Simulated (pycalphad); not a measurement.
Phase fractions of Al-48.9Fe (at.%)

CALPHAD calculation (pycalphad, COST 507 light-alloy database (1999)), 1 atm. These are 1990s assessments: newer ones move some temperatures and phases. Amounts are mole fractions of atoms. Diffusion is slow at the low end, where real alloys seldom reach equilibrium.

```
T (°C)  LIQUID  BCC_B2  AL2FE
------  ------  ------  -----
1327     1.000       -      -
1252     0.184   0.816      -
1177         -   1.000      -
952          -   1.000      -
877          -   0.988  0.012
802          -   0.955  0.045
727          -   0.932  0.068
652          -   0.917  0.083
577          -   0.909  0.091
502          -   0.906  0.094
427          -   0.907  0.093
352          -   0.911  0.089
277          -   0.917  0.083
```

Database names, with the compositions (at.%) that they take in these runs: AL2FE: Al 67 Fe 33. BCC_B2 is ordered bcc (B2).
